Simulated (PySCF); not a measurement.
Gas-phase reaction: H2SiO + SiO(OH)2 + 2 H2O2 → 2 Si(OH)4

Computed with PySCF (xtb for GFN2) and rigid-rotor harmonic-oscillator thermochemistry at 1 bar. S°(298 K) at PBE0/def2-TZVP differs from the NASA 1993 table for H2O2 (-8 J/mol/K); whether the harmonic model or the table's entry is off was not settled. † marks an energy on the PBE0/def2-TZVP geometry and frequencies; other levels use their own. CCSD(T) freezes the core. 6-31G* has spherical d functions here. All species are closed-shell singlets. B3LYP is the form with VWN-RPA correlation. No R ln 2 is added for the mirror-image form of H2O2. H2SiO, SiO(OH)2: computed as isolated molecules; such fragments, hydroxides, amides, oligomers or adducts are transient or little studied in the gas. CCSD(T) isn't extrapolated to the basis-set limit; its ΔH°(298 K) is -1411.5 kJ in def2-SVP and -1489.9 kJ in def2-TZVPP. The harmonic model lacks anharmonicity and excited electronic states, which grow with temperature; levels with a mode under 35 cm⁻¹ are left out. Internal rotation in SiO(OH)2, H2O2, Si(OH)4 is treated as a harmonic vibration of one conformer, which makes the entropy rough. Warning, large T1 diagnostic: H2SiO (CCSD(T)/def2-SVP†, CCSD(T)/def2-TZVPP†). Warning, point group unlike the PBE0 one: H2O2 (GFN2-xTB).

| level | ΔE electronic, kJ | ΔH°(298 K), kJ | ΔS°(298 K), J/K | ΔG°(1000 K), kJ |
|---|---|---|---|---|
| B3LYP/6-31G* | -1379 | -1355 | -328 | -1044 |
| B3LYP/def2-TZVP† | -1445 | -1421 | -322 | -1117 |
| CCSD(T)/def2-SVP† | -1435 | -1411 | -322 | -1107 |
| CCSD(T)/def2-TZVPP† | -1514 | -1490 | -322 | -1186 |
| GFN2-xTB | -990 | -967 | -322 | -663 |
| HF/def2-TZVP† | -1604 | -1580 | -322 | -1276 |
| PBE/def2-SVP | -1364 | -1339 | -323 | -1033 |
| PBE0/def2-SVP† | -1461 | -1438 | -322 | -1134 |
| ωB97M-V/def2-TZVP† | -1511 | -1487 | -322 | -1183 |
ΔH° is lowest at HF/def2-TZVP† and highest at GFN2-xTB. No reference value is set beside these.
